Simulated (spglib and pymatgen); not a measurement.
## SmBiO$_{4}$ in C2/c

Space group C2/c (No. 15); a = 7.2917 Å, b = 11.2689 Å, c = 5.2977 Å, α = 90.00°, β = 130.09°, γ = 90.00°

| atom | site | symmetry | x | y | z |
|---|---|---|---|---|---|
| Sm | 4e | 2 | 0.0000 | 0.1363 | 0.7500 |
| Bi | 4e | 2 | 0.0000 | 0.4005 | 0.2500 |
| O | 8f | 1 | 0.1699 | 0.2822 | 0.1683 |
| O | 8f | 1 | 0.2601 | 0.0271 | 0.2668 |

### Question
List all atoms of the conventional cell.

### Answer
24 atoms, in fractional coordinates:

| atom | x | y | z |
|---|---|---|---|
| Sm | 0.0000 | 0.1363 | 0.7500 |
| Sm | 0.0000 | 0.8637 | 0.2500 |
| Sm | 0.5000 | 0.3637 | 0.2500 |
| Sm | 0.5000 | 0.6363 | 0.7500 |
| Bi | 0.0000 | 0.4005 | 0.2500 |
| Bi | 0.0000 | 0.5995 | 0.7500 |
| Bi | 0.5000 | 0.0995 | 0.7500 |
| Bi | 0.5000 | 0.9005 | 0.2500 |
| O | 0.1699 | 0.2822 | 0.1683 |
| O | 0.1699 | 0.7178 | 0.6683 |
| O | 0.3301 | 0.2178 | 0.8317 |
| O | 0.3301 | 0.7822 | 0.3317 |
| O | 0.6699 | 0.2178 | 0.6683 |
| O | 0.6699 | 0.7822 | 0.1683 |
| O | 0.8301 | 0.2822 | 0.3317 |
| O | 0.8301 | 0.7178 | 0.8317 |
| O | 0.2399 | 0.4729 | 0.7332 |
| O | 0.2399 | 0.5271 | 0.2332 |
| O | 0.2601 | 0.0271 | 0.2668 |
| O | 0.2601 | 0.9729 | 0.7668 |
| O | 0.7399 | 0.0271 | 0.2332 |
| O | 0.7399 | 0.9729 | 0.7332 |
| O | 0.7601 | 0.4729 | 0.7668 |
| O | 0.7601 | 0.5271 | 0.2668 |

The structure is the DFT-relaxed one (GGA, GGA+U or r2SCAN) of Materials Project entry mp-768383. Analysis: spglib and pymatgen, 0.01 Å.
